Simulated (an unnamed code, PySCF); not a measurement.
Gas-phase reaction (SMILES): CC(=O)O + 2 C (CH4) → C=O (CH2O) + CC (C2H6) [ethane] + CO (CH4O); bond separation energy.

Geometries: B3LYP-D3(BJ)/def2-TZVP minima from the unnamed code, one conformer each, not searched for the lowest. Cores are frozen in the correlated levels unless marked. Spin-orbit coupling is left out. Non-relativistic. CBS(X,Y): correlation extrapolated as X^-3; Hartree-Fock from the larger set. [CCSD(T)-MP2]/basis is that difference in the basis named. Thermal terms are rigid-rotor harmonic-oscillator values from B3LYP-D3(BJ) frequencies (PySCF) at 298.15 K and 1 atm. 1 Eh = 627.5095 kcal/mol.

| species | E, RI-MP2/CBS(cc-pVTZ,cc-pVQZ)+[CCSD(T)-MP2]/cc-pVTZ (unnamed code) (Eh) | E, wB97M-V/def2-TZVPD (unnamed code) (Eh) | H - E (Eh) | G - E (Eh) |
|---|---|---|---|---|
| CC(=O)O | -228.87078 | -229.10646 | 0.06706 | 0.03441 |
| C (CH4) | -40.46125 | -40.49098 | 0.04840 | 0.02728 |
| C=O (CH2O) | -114.39194 | -114.50869 | 0.03033 | 0.00552 |
| CC (C2H6) | -79.71807 | -79.79204 | 0.07887 | 0.05302 |
| CO (CH4O) | -115.61425 | -115.71687 | 0.05533 | 0.02827 |

Question: Work out ΔE and ΔH, ΔG, ΔS and the equilibrium constant at 298.15 K at the first level, then ΔH at the second.

Answer: 
1. ΔE = [(-114.39194) + (-79.71807) + (-115.61425)] - [(-228.87078) + 2×(-40.46125)] = 0.06902 Eh = 43.3 kcal/mol at RI-MP2/CBS(cc-pVTZ,cc-pVQZ)+[CCSD(T)-MP2]/cc-pVTZ.
2. The terms H - E add up to 0.00067 Eh, so ΔH = (0.06902 + (0.00067))×627.5095 = 43.7 kcal/mol.
3. The terms G - E add up to -0.00216 Eh, so ΔG = 42.0 kcal/mol, and ΔS = (0.00067 - (-0.00216))×627509.5/298.15 = 6.0 cal/(mol K).
4. log10 K = -ΔG/(RT ln 10) = -30.8, with RT ln 10 = 1.3642 kcal/mol.
5. At wB97M-V/def2-TZVPD the same steps give ΔE = 44.4 and ΔH = 44.9 kcal/mol, a shift of +1.2 from the first level.
6. Tabulated enthalpies of formation (CC(=O)O -103.4 kcal/mol, G2/97 table; C (CH4) -17.8 kcal/mol, ATcT 1.112; C=O (CH2O) -26.1 kcal/mol, ATcT 1.112; CC (C2H6) -20.0 kcal/mol, ATcT 1.112; CO (CH4O) -48.0 kcal/mol, ATcT 1.112) give ΔH = 44.9, so the errors are -1.2 and +0.0 kcal/mol; the tables hold anharmonic motion, scalar relativity, and any other conformers, which both levels lack, and core correlation, which the frozen-core level lacks. G2/97 and CRC values are older and not checked against later work.
